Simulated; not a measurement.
Worked sum: energy of one spin order of MnB (Pnma) over another

This concerns the energy of one spin order of MnB (Pnma) over another. The value is E(A) − E(B), in meV per atom.

A: MnB (Pnma), 8 atoms in the cell; spin state with PBE: run without spin.
```xyz
8
Lattice="0.0000 2.8436 0.0000 0.0000 0.0000 4.0844 5.5260 0.0000 0.0000" Properties=species:S:1:pos:R:3 pbc="T T T"
Mn     0.9996     0.7109     0.4807
Mn     1.7634     2.1327     2.5229
Mn     3.7626     0.7109     1.5614
Mn     4.5264     2.1327     3.6036
B      0.1907     0.7109     2.5162
B      2.5723     2.1327     0.4740
B      2.9537     0.7109     3.6104
B      5.3353     2.1327     1.5682
```

B: MnB (Pnma), 8 atoms in the cell; spin state with PBE: parallel moments, net moment 7.3 μB a cell.
```yaml
crystal:
  lattice:
    - [0.00000, 2.97954, 0.00000]
    - [0.00000, 0.00000, 4.10986]
    - [5.44155, 0.00000, 0.00000]
  atoms:
    - { symbol: Mn, position: [0.25000, 0.12296, 0.17558] }
    - { symbol: Mn, position: [0.75000, 0.62296, 0.32442] }
    - { symbol: Mn, position: [0.25000, 0.37704, 0.67558] }
    - { symbol: Mn, position: [0.75000, 0.87704, 0.82442] }
    - { symbol: B, position: [0.25000, 0.61515, 0.03359] }
    - { symbol: B, position: [0.75000, 0.11515, 0.46641] }
    - { symbol: B, position: [0.25000, 0.88485, 0.53359] }
    - { symbol: B, position: [0.75000, 0.38485, 0.96641] }
```

Method: PAW, neutral cells at 0 K with nuclei at rest, on structures from PBE. The program runs with its default PAW set. Other levels take these structures. The lattices are those relaxed with PBE, so at other levels the solids can be strained, which adds to the spread. A dispersion term (D3(BJ), or D4 for r2SCAN) was computed beside these levels and is taken off wherever the name lacks it. No search over spin orders was made beyond those shown.

Total energies of the cells in eV, at zero smearing width. They compare only within one column; the weights balance every element.

```json
[
 {"cell": "A: MnB (Pnma)", "atoms": "8", "weight": "+1", "PBE": "-16222.26251", "LDA": "-15967.99633"},
 {"cell": "B: MnB (Pnma)", "atoms": "8", "weight": "−1", "PBE": "-16223.01068", "LDA": "-15968.16948"}
]
```

PBE: (-16222.26251) − (-16223.01068) = 0.748 eV; dividing by 8 atoms gives 94 meV/atom.

LDA: (-15967.99633) − (-15968.16948) = 0.173 eV; dividing by 8 atoms gives 22 meV/atom.
